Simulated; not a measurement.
C₃H₈O, charge +1, doublet, at a GFN2-xTB geometry (a state made from the parent by changing its charge; the spin is typed, not shown lowest); MP2/def2-SVP run with an electronic-structure code.

The program was given this input:
Input for the program:
```yaml
crystal:
  periodic: [false, false, false]
  atoms:
    - {symbol: C, position_ang: [-1.11686068, 0.91448982, -0.18267305]}
    - {symbol: C, position_ang: [-0.00600462, -0.10553909, -0.23022074]}
    - {symbol: C, position_ang: [1.42178445, 0.38014405, 0.02525684]}
    - {symbol: O, position_ang: [-0.23004934, -1.29325109, 0.38519967]}
    - {symbol: H, position_ang: [-0.85733112, 1.80854267, -0.74313154]}
    - {symbol: H, position_ang: [-1.30269267, 1.20090080, 0.85824662]}
    - {symbol: H, position_ang: [-2.06150487, 0.52287621, -0.56590955]}
    - {symbol: H, position_ang: [0.10248991, -0.34324818, -1.33571515]}
    - {symbol: H, position_ang: [1.48797609, 0.65481127, 1.08373012]}
    - {symbol: H, position_ang: [2.15372029, -0.41439145, -0.12331973]}
    - {symbol: H, position_ang: [1.67146351, 1.23495232, -0.59517657]}
    - {symbol: H, position_ang: [-1.14724139, -1.45300350, 0.66550005]}
basis:
  gaussian:
    orbitals: def2-SVP
total_charge: 1
magnetization: {spin_polarized: true, initial_magnetization: 1}
correlation: {method: mp2, electrons: outside_noble_gas}
accuracy: high
```

It wrote (shortened):

```
Functional definition: HF
2399 factors; integrals over basis functions are off by at most 3.3e-9 eV
mean field evaluation 1: about -5236.5481 eV, gradient 3.1e1 eV
mean field evaluation 2: about -5236.5527 eV, gradient 3.1e1 eV
mean field evaluation 4: about -5241.2192 eV, gradient 3.6e0 eV
mean field evaluation 8: about -5241.5458 eV, gradient 1.1e0 eV
mean field evaluation 16: about -5241.7046 eV, gradient 1.1e-5 eV
mean field -5241.70460956 eV, -192.6290914463 hartree, gradient 2.6e-8 eV, S^2 0.769980; 0 other end points of the search recorded, 0 dependent functions left out
4 core orbitals not correlated
reference -5241.70460956 eV, -192.6290914463 hartree; 13, 12 occupied and 79, 80 virtual orbitals, 2399 factors
second order -16.11495898 eV of doubles, -0.00000000 eV of singles
Total energy: -5257.81956854 eV, -193.2213052659 hartree
```
